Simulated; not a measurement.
The structure below was handed to an optimiser as a first guess. [Ga(Me)2(NH3)]+, multiplicity 3.

```xyz
13

Ga     0.0385     0.4813     0.1027
C      1.6103     1.1380    -1.0166
H      2.4086     0.5296    -0.8247
H      1.7669     2.2262    -0.8230
H      1.2385     1.0695    -2.0765
C     -1.5410     0.5898     1.5093
H     -2.1212    -0.2945     1.3439
H     -2.0995     1.5160     1.3093
H     -1.0745     0.6354     2.5353
N     -0.0743    -1.7253    -0.4233
H     -0.6558    -1.8474    -1.2417
H     -0.3637    -2.2747     0.3113
H      0.8672    -2.0440    -0.7060
```
Charge +1, spin multiplicity 3.

Task: Describe the outcome of relaxing it with PBE0/def2-TZVP, unrestricted.

Result: After 54 energy evaluations the energy has fallen by 55.6 kcal/mol and the intended bonds are there, in a shape that is pyramidal, angles summing to 295°. The end point (Cs): minimum.

Final distances Ga1–C2 2.146 Å, Ga1–C6 2.148 Å, Ga1–N10 2.161 Å; angles at Ga1 89, 103, 103°.

At this level the state lies 68.7 kcal/mol above the end found at multiplicity 1. At the end point <S²> = 2.01. Bonds are judged by distance (1.2 times the sum of covalent radii, 1.32 for bridging hydrogen, 1.5 where pieces are held stiffly; atoms across a flat four-ring of two O, N, S or halogen bridges, and doubly bridged s-block atoms, are not joined).
